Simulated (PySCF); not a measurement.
Heteroatom series: benzo-fused heterole. Isolated molecules, 0 K electronic values unless said otherwise. Strings in code marks are SMILES.

Method: ωB97X-D3(BJ)/def2-TZVP // PBE0-D3(BJ)/def2-SVP in PySCF. Excitations are Tamm–Dancoff values on a coarser integration grid. The basis has no diffuse functions, so Rydberg states are missing or too high.

```tsv
species	S1–T1 gap (TDA) (eV)	brightest of the four lowest singlets (TDA) (eV)	HOMO (eV)	S1 oscillator strength
E = [Se] (`c1cccc2c1cc[se]2`)	1.41	6.11	-8.30	0.077
E = [SiH2] (`c12c([SiH2]C=C1)cccc2`)	1.60	6.65	-8.73	0.105
E = [GeH2] (`[CH]1=Cc2cccc[c]2[GeH2]1`)	1.66	6.68	-8.69	0.116
E = S(=O)(=O) (`O=S1(=O)C=Cc2ccccc21`)	1.58	6.43	-9.54	0.086
E = C(=C) (`C=C1C=Cc2ccccc21`)	1.34	5.80	-8.42	0.044
E = [Si](C)(C) (`C[Si]1(C)C=Cc2ccccc21`)	1.63	4.80	-8.51	0.110
E = C(C)(C) (`CC1(C)C=Cc2ccccc21`)	1.79	6.90	-8.37	0.002
E = B(C) (`CB1C=Cc2ccccc21`)	1.02	–	-8.50	0.012
```
